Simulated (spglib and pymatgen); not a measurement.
CaZn$_{5}$: one structure

This cell was written in a non-standard basis with a shifted origin.

```yaml
crystal:
  lattice:
    - [-2.65351, 4.59601, 4.19445]
    - [5.30702, 0.00000, 4.19445]
    - [0.00000, 0.00000, -4.19445]
  atoms:
    - { symbol: Ca, position: [0.61735, 0.01792, 0.38694] }
    - { symbol: Zn, position: [0.28402, 0.35125, 0.38694] }
    - { symbol: Zn, position: [0.95069, 0.68458, 0.38694] }
    - { symbol: Zn, position: [0.11735, 0.01792, 0.38694] }
    - { symbol: Zn, position: [0.11735, 0.51792, 0.88694] }
    - { symbol: Zn, position: [0.61735, 0.51792, 0.38694] }
```

**Question.** Determine the space group and list the independent atoms.

**Answer.** Hexagonal, point group 6/mmm, Pearson symbol hP6; the primitive cell holds 6 atoms. Sites, in one of the equivalent choices of origin:

Space group P6/mmm (No. 191); a = 5.3070 Å, b = 5.3070 Å, c = 4.1944 Å, α = 90.00°, β = 90.00°, γ = 120.00°

```csv
atom,site,symmetry,x,y,z
Ca,1a,6/mmm,0.0000,0.0000,0.0000
Zn,3g,mmm,0.5000,0.5000,0.5000
Zn,2c,-6m2,0.3333,0.6667,0.0000
```

Structure: Materials Project mp-1734, relaxed with DFT. (spglib and pymatgen; tolerance 0.01 Å.)
